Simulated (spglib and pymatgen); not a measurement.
An unreduced description of a crystal follows.

```
Cd3As2
1.0
    5.96450     2.63457    -6.28882
    2.41657     4.64329    17.28656
   15.42604     1.29736     2.12458
As Cd
16 24
Cartesian
  8.11733   4.58618  15.30353
 10.52943   4.65832   7.92129
  6.41834   1.05448   2.33866
 11.07385   5.90710  12.13623
 18.94563   6.53334  13.33970
 10.05006   3.55938   3.65701
 14.11697   1.81791   3.43537
 18.22805   5.42175   9.01801
 17.73735   4.21170   4.69642
 17.01977   3.10010   0.37473
 14.78083   2.89077   7.86371
 15.32525   4.13956  12.07865
  9.32114   2.33667  -0.72199
 15.80462   5.23849  16.34293
  6.90905   2.26453   6.66025
  7.62662   3.37612  10.98194
 10.46928   3.81738  10.68740
 11.04520   5.80360   5.54100
  8.09329   5.34830  12.75288
  9.39923   2.75749   6.05804
  5.34794   4.33148   6.04555
  2.33534   2.15221   5.12248
 12.46547   4.11187   2.82508
 11.12763   5.15447  14.66765
 15.38540   4.98050   9.31254
 14.72705   3.64340   5.33229
 19.35371   7.32057  10.88604
 11.45512   6.83325   9.20825
 17.61870   3.58237  -2.20446
 14.48818   2.25270   0.79414
  6.47930   1.88887  -0.42942
  8.94992   1.90189   1.91924
  4.93801   3.30183   2.37829
 16.45544   6.04038  13.94190
 11.78391   3.20678  -1.37097
  7.90617   4.54181   8.55996
 18.13588   5.14911   1.73811
  2.52246   2.95870   9.31540
 13.68330   6.28333  11.97302
  1.53276   0.96835   1.01822
```

**Question.** What is the symmetry of this crystal? Give space group, standard cell and sites.

**Answer.** Tetragonal, point group 4/mmm, Pearson symbol tP40; the primitive cell holds 40 atoms. Sites, in one of the equivalent choices of origin:

Space group P4₂/nmc, origin choice 1 (No. 137); a = b = 9.0590 Å, c = 12.7316 Å, α = β = γ = 90.00°

```
atom  site  symmetry       x       y       z
----  ----  --------  ------  ------  ------
Cd      8g       .m.  0.0000  0.2430  0.3530
Cd      8g       .m.  0.2858  0.0000  0.3810
Cd      8g       .m.  0.2182  0.0000  0.1029
As      8f       ..2  0.2567  0.2567  0.0000
As      4d      2mm.  0.5000  0.0000  0.2402
As      4c      2mm.  0.0000  0.0000  0.2430
```

Coordinates from mp-1372 of the Materials Project (computed, not measured). Analysis: spglib and pymatgen, 0.01 Å.
